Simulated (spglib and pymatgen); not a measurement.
## LuTl(WO₄)₂: one structure

```cif
data_Lu4O32Tl4W8
_chemical_formula_sum 'Lu4 Tl4 W8 O32'
_space_group_name_H-M_alt 'C2/c'
_space_group_IT_number 15
_space_group_name_Hall '-C 2yc'
_cell_length_a 10.82979
_cell_length_b 10.47270
_cell_length_c 7.45503
_cell_angle_alpha 90.000
_cell_angle_beta 130.197
_cell_angle_gamma 90.000
loop_
_space_group_symop_operation_xyz
  'x, y, z'
  '-x, -y, -z'
  '-x, y, -z+1/2'
  'x, -y, z+1/2'
  'x+1/2, y+1/2, z'
  '-x+1/2, -y+1/2, -z'
  '-x+1/2, y+1/2, -z+1/2'
  'x+1/2, -y+1/2, z+1/2'
loop_
_atom_site_label
_atom_site_type_symbol
_atom_site_symmetry_multiplicity
_atom_site_Wyckoff_symbol
_atom_site_fract_x
_atom_site_fract_y
_atom_site_fract_z
_atom_site_occupancy
Lu1 Lu 4 e 0.00000 0.22359 0.25000 1
Tl1 Tl 4 e 0.00000 0.20295 0.75000 1
W1 W 8 f 0.19662 0.49498 0.22132 1
O1 O 8 f 0.31070 0.07127 0.05694 1
O2 O 8 f 0.21532 0.15723 0.61558 1
O3 O 8 f 0.01990 0.38901 0.46272 1
O4 O 8 f 0.12764 0.08719 0.19148 1
```

### Question
Compute the powder pattern for neutron radiation (λ = 1.5401 Å).

### Answer
Simulated powder pattern, neutron, λ = 1.5401 Å (kinematic, ideal powder, no thermal factors, coherent scattering alone; the 30 strongest lines at most, above 1 %, up to 2θ = 90°):

```csv
2θ (°),I/Imax (%),hkl
27.45,57,(220)
29.41,45,(-2 2 2)
35.29,26,(131)
37.20,57,(-3 1 3)
37.31,25,(-3 3 2)
37.52,34,(-4 2 2)
37.78,28,(041)
39.39,100,(-4 2 1)
40.49,61,(112)
44.76,62,(-3 3 3)
47.10,32,(042)
47.62,46,(132)
48.44,21,(-4 4 2)
49.96,28,(151)
51.51,34,(-3 5 2)
54.99,39,(350)
55.79,54,(-2 2 4)
56.23,20,(510)
62.00,23,(530)
62.31,46,(-7 1 4)
63.44,26,(-4 6 2)
67.76,26,(-3 5 4)
72.66,39,(-2 2 5)
72.76,22,(550)
76.50,26,(243)
76.74,25,(-6 0 6)
77.55,35,(-5 7 2)
84.16,20,(-5 7 4)+(-7 3 6)
85.10,27,(204)
88.54,26,(-1 9 2)+(064)
```

The structure is the DFT-relaxed one (GGA, GGA+U or r2SCAN) of Materials Project entry mp-1210736. (spglib and pymatgen; tolerance 0.01 Å.)
